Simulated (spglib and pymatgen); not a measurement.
Space group Imma (No. 74); a = 4.730 Å, b = 7.411 Å, c = 8.277 Å, α = β = γ = 90.00°

| atom | site | symmetry | x | y | z |
|---|---|---|---|---|---|
| La | 4e | mm2 | 0.0000 | 0.2500 | 0.5165 |
| Au | 8h | m.. | 0.0000 | 0.0172 | 0.1656 |

Q: Do the factor-group analysis of the Γ-point phonons.

A: Point group mmm, 6 atoms in the primitive cell, 18 modes. Γ = 3Ag + B1g + 2B2g + 3B3g + Au + 3B1u + 3B2u + 2B3u. Acoustic: B1u + B2u + B3u. IR active: 2B1u + 2B2u + B3u. Raman active: 3Ag + B1g + 2B2g + 3B3g. Silent: Au. (Labels as in phonopy's character tables, standard setting.)

Structure: Materials Project mp-1072087, relaxed with DFT. Worked out with spglib and pymatgen to 0.01 Å.
